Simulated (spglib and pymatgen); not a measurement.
## YFeCo3B structure problem

```
CELL_PARAMETERS angstrom
      5.03469     0.00000     0.00000
     -2.51734     4.36017     0.00000
      0.00000     0.00000     6.82511
ATOMIC_POSITIONS crystal
  Y  0.00000 0.00000 0.00000
  Y  0.00000 0.00000 0.50000
  Fe 0.66667 0.33333 0.00000
  Fe 0.33333 0.66667 0.00000
  Co 0.50000 0.50000 0.71396
  Co 0.50000 0.50000 0.28604
  Co 0.00000 0.50000 0.71396
  Co 0.00000 0.50000 0.28604
  Co 0.50000 0.00000 0.71396
  Co 0.50000 0.00000 0.28604
  B  0.66667 0.33333 0.50000
  B  0.33333 0.66667 0.50000
```

Question: Find the space group, the conventional cell and the occupied Wyckoff positions.

Answer: Hexagonal, point group 6/mmm, Pearson symbol hP12; the primitive cell holds 12 atoms. Sites, in one of the equivalent choices of origin:

Space group P6/mmm (No. 191); a = b = 5.0347 Å, c = 6.8251 Å, α = β = 90.00°, γ = 120.00°

```
atom  site  symmetry       x       y       z
----  ----  --------  ------  ------  ------
Y       1a     6/mmm  0.0000  0.0000  0.0000
Y       1b     6/mmm  0.0000  0.0000  0.5000
Fe      2c      -6m2  0.3333  0.6667  0.0000
Co      6i       2mm  0.5000  0.5000  0.2860
B       2d      -6m2  0.3333  0.6667  0.5000
```

The structure is the DFT-relaxed one (GGA, GGA+U or r2SCAN) of Materials Project entry mp-1101797. (spglib and pymatgen; tolerance 0.01 Å.)
